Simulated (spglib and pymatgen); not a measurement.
```cif
data_Cl4Cu24O32Y4
_chemical_formula_sum 'Y4 Cu24 Cl4 O32'
_space_group_name_H-M_alt 'Fm-3m'
_space_group_IT_number 225
_space_group_name_Hall '-F 4 2 3'
_cell_length_a 9.29258
_cell_length_b 9.29258
_cell_length_c 9.29258
_cell_angle_alpha 90.000
_cell_angle_beta 90.000
_cell_angle_gamma 90.000
loop_
_atom_site_label
_atom_site_type_symbol
_atom_site_symmetry_multiplicity
_atom_site_Wyckoff_symbol
_atom_site_fract_x
_atom_site_fract_y
_atom_site_fract_z
_atom_site_occupancy
Y1 Y 4 a 0.00000 0.00000 0.00000 1
Cu1 Cu 24 d 0.00000 0.25000 0.25000 1
Cl1 Cl 4 b 0.50000 0.50000 0.50000 1
O1 O 32 f 0.14450 0.14450 0.14450 1
```

**Question.** Do the factor-group analysis of the Γ-point phonons.

**Answer.** Point group m-3m, 16 atoms in the primitive cell, 48 modes. Γ = A1g + Eg + T1g + 2T2g + 2A2u + 2Eu + 7T1u + 3T2u. Acoustic: T1u. IR active: 6T1u. Raman active: A1g + Eg + 2T2g. Silent: T1g + 2A2u + 2Eu + 3T2u. (Labels as in phonopy's character tables, standard setting.)

Structure: Materials Project mp-1189828, relaxed with DFT. By spglib and pymatgen, symprec 0.01 Å.
